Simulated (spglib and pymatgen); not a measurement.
Space group Pnma (No. 62); a = 10.491 Å, b = 3.660 Å, c = 10.046 Å, α = β = γ = 90.00°

```csv
atom,site,symmetry,x,y,z
Hf,4c,.m.,0.0437,0.2500,0.8745
Hf,4c,.m.,0.1273,0.7500,0.4307
Hf,4c,.m.,0.2128,0.2500,0.2038
As,4c,.m.,0.4682,0.2500,0.1764
As,4c,.m.,0.3061,0.2500,0.4987
```

### Question
Which reflections appear in the electron diffraction pattern down [110]?

### Answer
one of each Friedel pair, out to 0.66 1/Å (kinematic intensities, thin crystal, no double diffraction; above 0.5 % of the strongest):

| hkl | g (1/Å) | d (Å) | I (%) |
|---|---|---|---|
| 1 -1 1 | 0.306 | 3.268 | 27 |
| 1 -1 -1 | 0.306 | 3.268 | 27 |
| 1 -1 2 | 0.351 | 2.847 | 38 |
| 1 -1 -2 | 0.351 | 2.847 | 38 |
| 004 | 0.398 | 2.512 | 5.7 |
| 1 -1 3 | 0.416 | 2.405 | 100 |
| 1 -1 -3 | 0.416 | 2.405 | 100 |
| 1 -1 4 | 0.492 | 2.032 | 41 |
| 1 -1 -4 | 0.492 | 2.032 | 41 |
| 2 -2 1 | 0.587 | 1.703 | 2.1 |
| 2 -2 -1 | 0.587 | 1.703 | 2.1 |
| 006 | 0.597 | 1.674 | 5.0 |
| 2 -2 3 | 0.651 | 1.536 | 2.6 |
| 2 -2 -3 | 0.651 | 1.536 | 2.6 |
| 1 -1 6 | 0.664 | 1.507 | 40 |
| 1 -1 -6 | 0.664 | 1.507 | 40 |

The structure is the DFT-relaxed one (GGA, GGA+U or r2SCAN) of Materials Project entry mp-1190267. (spglib and pymatgen; tolerance 0.01 Å.)
